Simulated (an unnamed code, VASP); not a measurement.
# ZrSe2: VASP beside the unnamed code

Aim: how closely do two programs agree when they are given the same cell, functional and k mesh? Of the first pair: The structure shown is the start of the unnamed-code relaxation below; VASP solves that cell, so the two are compared at the walk's first step.

Program: the unnamed code. Level of theory: plane waves, with VASP 6.6.1 beside it; PBE with D3(BJ). Results are calculated unless marked as measured.

## 1. The structure

The cell holds 3 atoms: 1 Zr and 2 Se. Cell: a = 3.790 Å, b = 3.790 Å, c = 33.500 Å, α = 90.0°, β = 90.0°, γ = 120.0°. Vacuum lies along c.

## 2. The unnamed code: relaxation, PBE with D3(BJ)

The unnamed code runs on its PAW soft_1 files.

The two programs are compared at the cell with which this relaxation starts, whose forces are those of its first step.

The input, input.yaml:

```yaml
crystal:
  lattice:
    - [3.79, 0.0, 0.0]
    - [-1.895, 3.2822362803, 0.0]
    - [0.0, 0.0, 33.5]
  atoms:
    - { symbol: Zr, position: [0.0, 0.0, 0.5] }
    - { symbol: Se, position: [0.3333333333, 0.6666666667, 0.5471641791] }
    - { symbol: Se, position: [0.6666666667, 0.3333333333, 0.4528358209] }
  periodic: [true, true, false]
kpoints:
  mp_grid: { grid: [6, 6, 1] }
hamiltonian:
  xc: pbe
  dispersion: d3bj
  pseudopotentials: { kind: paw, paw: { folder: soft_1 } }
scf:
  occupations: { method: fermi_dirac, width: 0.02 }
relax:
  f_tol: 0.01
  max_steps: 100
  cell: {}
```

The run is started by

```
$ dft run input.yaml --threads 4 --pin off --max-ram 17510MiB --backend cpu --events-out ev --progress --plain --runs-dir out
```

Numbers of over 12 decimals in the logs are rounded to 6 here.

What it wrote:

```text
Engine: dft, aarch64-unknown-linux-gnu
Pseudopotentials: kind: paw
Pseudopotential: Zr, paw, valence charge 12, recommended cutoff 420 eV (normal), soft_1/Zr.paw
Pseudopotential: Se, paw, valence charge 16, recommended cutoff 420 eV (normal), soft_1/Se.paw
Functional definition: PBE
  parameter kappa = 0.804
  parameter beta = 0.066725
  exchange = pbe_x(kappa = kappa, mu = beta*pi^2/3)
  correlation = pbe_c(beta = beta)
Crystal: 3 atoms, lattice volume = 416.729 Å³
Basis set: ecut = 420 eV, 8175 PW (Γ), exchange–correlation on 54×54×450 points (8 copies of the dense FFT grid, shifted against one another)
Bands: 27, of which v1, the nominal top of the filled ones, is band 22 counted from 1 (21 counted from 0)
Symmetry: 12 space group operations
Space group: P-3m1 (ITA 164), of the structure as read, at distance tolerance 7.5e-5 Å
k-points: 7 of 36
Non-local potential: Zr, projectors of the file, l = 0: 3, l = 1: 2, l = 2: 2, l = 3: 1
Non-local potential: Se, projectors of the file, l = 0: 2, l = 1: 2, l = 2: 3, l = 3: 1
PAW form: soft (Blöchl's): semilocal exchange-correlation on the pseudo side does not see the compensation charge
PAW one-centre angular grid: Zr, 590 points (default); XC on 64 Gauss nodes
PAW one-centre angular grid: Se, 590 points (default); XC on 64 Gauss nodes
Initial density: superposition of atomic densities (neutral atoms: chi_scale 0, normalization atom)
Initial wavefunctions: pseudopotential atomic-orbital guess
Functional: x = pbe(κ = 0.804, μ = 0.219515), c = pbe(β = 0.066725)
SCF iter   1: F=—  HF=-15127.396727 eV  |F-HF|=—  |Δ(HF+E_count)|=         —  Δρ=1.66e-2  dr2=1.80e0  ethr=3.10e-3  ⟨swp⟩=13.7  Hψ=1186  notcnv=0
preconditioner: auto → Resta (q_TF=auto, 1.876 Å⁻¹)  ε∞=1.8  [insulator: Δε(μ)=1.111 eV  Ē_g=8.341 eV  σ=0.020 eV  W_gap=1.00  n_scr=20 (ndim 8)  ℏωp=7.3 eV  f_vac=0.787  D(μ)=0.00/eV (n_scr^D=0)  ε∞_Penn≈1.8  vacuum switching on, ρ_ref=5.0e-3 e/Å³]
SCF iter   2: F=—  HF=-15126.945717 eV  |F-HF|=—  |Δ(HF+E_count)|=   4.51e-1  Δρ=7.24e-3  dr2=3.66e-1  ethr=3.10e-3  ⟨swp⟩=3.9  Hψ=414  notcnv=0  defer=6
SCF iter   3: F=—  HF=-15126.912146 eV  |F-HF|=—  |Δ(HF+E_count)|=   3.36e-2  Δρ=4.63e-3  dr2=1.63e-1  ethr=8.31e-4  ⟨swp⟩=3.7  Hψ=349  notcnv=0  defer=6
SCF iter   4: F=—  HF=-15126.889904 eV  |F-HF|=—  |Δ(HF+E_count)|=   2.22e-2  Δρ=1.73e-3  dr2=8.75e-3  ethr=3.70e-4  ⟨swp⟩=3.7  Hψ=347  notcnv=0  defer=6
SCF iter   5: F=—  HF=-15126.891380 eV  |F-HF|=—  |Δ(HF+E_count)|=   1.48e-3  Δρ=2.97e-4  dr2=2.79e-4  ethr=1.99e-5  ⟨swp⟩=3.1  Hψ=343  notcnv=0  defer=5
SCF iter   6: F=—  HF=-15126.891450 eV  |F-HF|=—  |Δ(HF+E_count)|=   7.04e-5  Δρ=1.06e-4  dr2=2.13e-5  ethr=6.35e-7  ⟨swp⟩=3.4  Hψ=409  notcnv=0  defer=5
SCF iter   7: F=—  HF=-15126.891419 eV  |F-HF|=—  |Δ(HF+E_count)|=   3.08e-5  Δρ=1.14e-5  dr2=3.06e-7  ethr=4.83e-8  ⟨swp⟩=2.9  Hψ=285  notcnv=0  defer=5
SCF iter   8: F=-15126.891419 eV  HF=-15126.891419 eV  |F-HF|=2.30e-8  |Δ(HF+E_count)|=   3.69e-8  Δρ=3.73e-6  dr2=2.25e-8  ethr=2.27e-10  ⟨swp⟩=7.7  Hψ=906  notcnv=0
SCF 1 converged in 8 iterations: F = -15126.891419 eV  dr2 = 2.25e-8
  greatest PAW one-centre occupation: 1.000 electrons in one spin orbital (limit 2), on the Se atom at site 2 (counted from 0), in its partial waves of l = 2
relax step   1: F+E_penalty+E_count = -15126.89141943 eV  Δ(F+E_penalty+E_count) = +0.000e0 eV  max|allowed force component| = 3.601e-2 eV/Å  Δτ_max = 0.0000 Å  P = -0.641 N/m  Ω = 416.729 Å³  fix = [c, alpha, beta]  reactions: c -0.000 N/m  (8 SCF iters, dr2 threshold 1.00e-7 eV, accepted)
[...]
relax step   2: F+E_penalty+E_count = -15126.89442961 eV  Δ(F+E_penalty+E_count) = -3.010e-3 eV  max|allowed force component| = 4.769e-2 eV/Å  Δτ_max = 0.0026 Å  P = +0.061 N/m  Ω = 411.367 Å³  energy of the carried Pulay correction = +4.975e-5 eV  fix = [c, alpha, beta]  reactions: c +0.000 N/m  (5 SCF iters, dr2 threshold 3.00e-7 eV, accepted)
[...]
relax step   3: F+E_penalty+E_count = -15126.89429759 eV  Δ(F+E_penalty+E_count) = +1.320e-4 eV  max|allowed force component| = 5.557e-2 eV/Å  Δτ_max = 0.0129 Å  P = -0.025 N/m  Ω = 410.011 Å³  energy of the carried Pulay correction = +6.243e-5 eV  fix = [c, alpha, beta]  (5 SCF iters, dr2 threshold 1.42e-7 eV, rejected (line search))
[...]
relax step   4: F+E_penalty+E_count = -15126.89467337 eV  Δ(F+E_penalty+E_count) = -2.438e-4 eV  max|allowed force component| = 2.643e-5 eV/Å  Δτ_max = 0.0055 Å  P = -0.001 N/m  Ω = 410.956 Å³  energy of the carried Pulay correction = +5.359e-5 eV  fix = [c, alpha, beta]  reactions: c -0.000 N/m  (8 SCF iters, accepted)
[...]
relax step   5: F+E_penalty+E_count = -15126.89461855 eV  Δ(F+E_penalty+E_count) = +5.482e-5 eV  max|allowed force component| = 1.355e-5 eV/Å  Δτ_max = 0.0000 Å  P = -0.001 N/m  Ω = 410.956 Å³  fix = [c, alpha, beta]  reactions: c -0.000 N/m  stress off target by 1.07e-3 N/m on what of the cell is left free  SCF on the basis re-selected at this cell (its energy is not comparable with the rows above)  (6 SCF iters)
basis re-selected at this cell: Δ(F+E_penalty+E_count) = +5.482e-5 eV, ΔP = +0.000 N/m vs the last step (what re-selecting the basis moved, of the pressure what is left beyond the Pulay correction that the steps carried, after the strain that the cell walked since its last selection, with what the two solves' SCF thresholds leave and, on support functions, any second-order correction that the steps lacked; it is no m [...]
SCF converged after 6 iterations
Free energy (F): -15126.894619 eV
Harris-Foulkes:  -15126.894619 eV  (|F-HF|=1.82e-11)
Internal energy: -15126.894616 eV  (E = F + TS)
E sigma→0 (E₀):  -15126.894617 eV
Entropy (-TS):   -0.000003 eV (-0.001 meV/atom)
Fermi energy:    -5.342376 eV
--- Per-component energies (eV) ---
  E_band       = -1522.492079
  E_kinetic    = 537.204642
  E_local      = -102000.200771  (includes V_loc(G=0)·N_el)
  E_nonlocal   = -636.263851
  E_hartree    = 50705.480753
  E_xc         = -325.814887
  E_vxc        = -364.609984  (∫ρ·V_xc dr)
  E_paw        = -7223.278348  (= ΣΔE_a)
  E_vpaw       = -469.582998  (= ΣTr[D̂ρ^β])
  E_aug_tail   = -0.000783  (compensation charges beyond the density's cutoff)
  E_ewald      = 43816.793922
  E_disp       = -0.815292  (pairwise vdW)
  E_smearing   = -0.000003  (= −TS)
  E_closure    = -0.000000  (closes the sum)
  Σ components = -15126.894619   (vs F -15126.894619, Δ=0.00e0)
--- Forces (eV/Å), atoms counted from 1 ---
  atom   1  Zr    -0.00000000    -0.00000000     0.00000000
  atom   2  Se     0.00000000    -0.00000000     0.00001355
  atom   3  Se    -0.00000000     0.00000000    -0.00001355
  max |Σ_I F_I| component: 2.31e-18 eV/Å
--- 2D stress c σ (N/m, compression-positive) ---
       -0.001069       0.000000      -0.000000
       -0.000000      -0.001069      -0.000000
       -0.000000      -0.000000      -0.000000
  P = ½ c Tr σ = -0.0011 N/m
--- Relaxed structure (4 steps of the walk, 3 accepted, 1 SCFs on fresh bases) ---
  F+E_penalty+E_count = -15126.89461855 eV   max|allowed force component| = 1.355e-5 eV/Å   (the final SCF, on the basis selected at the relaxed cell)
  cell:  # Å, volume = 410.9559 Å³
    - [3.763656, 0, 0]
    - [-1.881828, 3.259421, 0]
    - [0, 0, 33.5]
  atoms:
    - { symbol: Zr, position: [0, 0, 0.5] }
    - { symbol: Se, position: [0.333333, 0.666667, 0.547406] }
    - { symbol: Se, position: [0.666667, 0.333333, 0.452594] }
```

Elapsed: 7 s, on 4 threads of Arm Neoverse V1, shared host; peak memory 0.7 GiB.

## 3. VASP: single point, PBE with D3(BJ), start cell, pair 1

The same cell, functional, mesh and smearing now go to VASP, with its own data sets.

Lines of VASP's logs that name or quote its potential files are left out.

The input, INCAR:

```
SYSTEM = ZrSe2
PREC = Accurate
ENCUT = 400
EDIFF = 1E-06
NELM = 120
ISMEAR = -1
SIGMA = 0.02
LREAL = .FALSE.
ALGO = Normal
GGA = PE
IVDW = 12
NBANDS = 18
LASPH = .TRUE.
LORBIT = 11
LWAVE = .FALSE.
LCHARG = .FALSE.
ISIF = 2
LDIPOL = .TRUE.
IDIPOL = 3
DIPOL = 0.5 0.5 0.5
LVHAR = .TRUE.
GGA_COMPAT = .FALSE.
EFERMI = MIDGAP
NELMDL = -8
KPAR = 2
```

The input, POSCAR:

```
ZrSe2
1.0
    3.7900000000      0.0000000000      0.0000000000
   -1.8950000000      3.2822360000      0.0000000000
    0.0000000000      0.0000000000     33.5000000000
Zr Se
1 2
Direct
    0.0000000000      0.0000000000      0.5000000000
    0.3333334349      0.6666668698      0.5471641791
    0.6666667174      0.3333334349      0.4528358209
```

The input, KPOINTS:

```
Automatic mesh
0
Gamma
6 6 1
0 0 0
```

The projector-augmented-wave data sets are Zr_sv and Se (PBE family, release 64).

The run is started by

```
$ mpirun -np 2 vasp_std
```

What it wrote:

```text
[banner, memory and clock lines left out]
running    2 mpi-ranks, on    1 nodes
 distrk:  each k-point on    1 cores,    2 groups
 distr:  one band on    1 cores,    1 groups

 POSCAR found type information on POSCAR ZrSe
 POSCAR found :  2 types and       3 ions
 LDA part: xc-table for (Slater+PW92), standard interpolation
 POSCAR, INCAR and KPOINTS ok, starting setup
 FFT: planning ... GRIDC
 FFT: planning ... GRID_SOFT
 FFT: planning ... GRID
 WAVECAR not read
 entering main loop
       N       E                     dE             d eps       ncg     rms          rms(c)
DAV:   1     0.144130472260E+03    0.14413E+03   -0.88213E+03   332   0.761E+02
DAV:   2    -0.361128245062E+01   -0.14774E+03   -0.14287E+03   358   0.185E+02
DAV:   3    -0.208598129674E+02   -0.17249E+02   -0.17204E+02   446   0.598E+01
DAV:   4    -0.212639690893E+02   -0.40416E+00   -0.40368E+00   392   0.800E+00
DAV:   5    -0.212705155051E+02   -0.65464E-02   -0.65439E-02   414   0.102E+00
DAV:   6    -0.212706069804E+02   -0.91475E-04   -0.91429E-04   376   0.116E-01
DAV:   7    -0.212706092537E+02   -0.22733E-05   -0.22729E-05   376   0.146E-02
DAV:   8    -0.212706092962E+02   -0.42477E-07   -0.42541E-07   328   0.217E-03    0.129E+01
DAV:   9    -0.196385539458E+02    0.16321E+01   -0.56725E+00   278   0.129E+01    0.513E+00
DAV:  10    -0.195764047906E+02    0.62149E-01   -0.52947E-01   350   0.393E+00    0.205E+00
DAV:  11    -0.195755786488E+02    0.82614E-03   -0.76186E-02   326   0.158E+00    0.464E-01
DAV:  12    -0.195743941791E+02    0.11845E-02   -0.74872E-03   334   0.617E-01    0.196E-01
DAV:  13    -0.195735203540E+02    0.87383E-03   -0.12224E-03   376   0.235E-01    0.868E-02
DAV:  14    -0.195734086776E+02    0.11168E-03   -0.63001E-05   368   0.468E-02    0.295E-02
DAV:  15    -0.195732271884E+02    0.18149E-03   -0.26946E-04   350   0.634E-02    0.221E-02
DAV:  16    -0.195734343549E+02   -0.20717E-03   -0.59426E-05   322   0.300E-02    0.889E-03
DAV:  17    -0.195736403209E+02   -0.20597E-03   -0.53209E-05   314   0.239E-02    0.100E-02
DAV:  18    -0.195737828472E+02   -0.14253E-03   -0.71404E-06   346   0.965E-03    0.262E-03
DAV:  19    -0.195738313993E+02   -0.48552E-04   -0.13079E-06   294   0.436E-03    0.249E-03
DAV:  20    -0.195738739202E+02   -0.42521E-04   -0.14044E-06   284   0.351E-03    0.929E-04
DAV:  21    -0.195738927042E+02   -0.18784E-04   -0.46130E-07   256   0.181E-03    0.327E-04
DAV:  22    -0.195739006277E+02   -0.79235E-05   -0.27885E-07   236   0.128E-03    0.398E-04
DAV:  23    -0.195739037100E+02   -0.30824E-05   -0.91567E-08   232   0.754E-04    0.793E-05
DAV:  24    -0.195739045652E+02   -0.85510E-06   -0.17442E-08   216   0.384E-04
   1 F= -.20378686E+02 E0= -.20378686E+02  d E =-.467817E-06
```

Hardware: 2 MPI ranks of AMD EPYC 9R45 (Zen 5), shared host.

(Continued in part 2 of 2.)

[Lines on the potential files, build, host, timing and source positions are cut from VASP's logs without a mark.]

[Logs are printed without paths, hosts, clocks, repeated set-up lines and the standing remarks that a program may print on its own settings, such as how far it seeks lower states.]

[Hosts, paths, dates, database ids (printed as entryN), source tags and the programs' standing remarks are cut or masked in the printed files.]

[VASP runs that did not converge can be left out without a line of their own.]
